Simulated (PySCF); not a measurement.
Gas-phase reaction: 6 BF₂ + 3 O ⇌ B₂O₃ + 4 BF₃

Computed with PySCF and rigid-rotor harmonic-oscillator thermochemistry at 1 bar. Table values come from the NASA 1993 polynomials. After a fit of one offset per element over all species, the range-separated, M06-2X, PBE0/def2-QZVP and CCSD(T)/def2-TZVPP enthalpies, where run, lie to one side of the table for BF₂ (+92 kJ/mol): a fault of the table's entry, another state or a shared error of the levels is possible; this was not checked at source. † marks an energy on the PBE0/def2-TZVP geometry and frequencies; other levels use their own. CCSD(T) freezes the core. Open shells (unrestricted): BF₂ (multiplicity 2), O (multiplicity 3, electronic degeneracy 9); the rest are closed-shell singlets. Spin-orbit splitting is ignored; it lowers the true energy and changes the entropy of O. B3LYP is the form with VWN-RPA correlation. For this reaction the table lies outside the span of B3LYP, CCSD(T), M06-2X, MP2, PBE0, r2SCAN, ωB97M-V, ωB97X-V in their largest bases here; which side is off was not settled. CCSD(T) isn't extrapolated to the basis-set limit; its ΔH°(298 K) is -3056.7 kJ in def2-SVP and -3054.4 kJ in def2-TZVPP. The harmonic model lacks anharmonicity and excited electronic states, which grow with temperature; levels with a mode under 35 cm⁻¹ are left out. Soft modes under 120 cm⁻¹ make the harmonic entropy rough for B₂O₃. The table's entry may be an old estimate for BF₂, B₂O₃ (not checked at source).

| level | ΔH°(298 K), kJ | minus table | ΔG°(1000 K), kJ |
|---|---|---|---|
| table | -2586.3 | - | -1911.1 |
| B3LYP/def2-TZVP† | -3038.0 | -451.7 | -2371.6 |
| CCSD(T)/def2-TZVPP† | -3054.4 | -468.1 | -2388.0 |
| M06-2X/def2-TZVP† | -3092.6 | -506.3 | -2426.1 |
| PBE0/def2-SVP† | -3097.8 | -511.5 | -2431.4 |
| PBE0/def2-TZVP | -3014.1 | -427.8 | -2347.6 |
| LDA/def2-TZVP† | -3519.6 | -933.3 | -2853.1 |
| ωB97M-V/def2-TZVP† | -3146.1 | -559.8 | -2479.6 |
| ωB97X-V/def2-TZVP† | -3097.5 | -511.2 | -2431.0 |
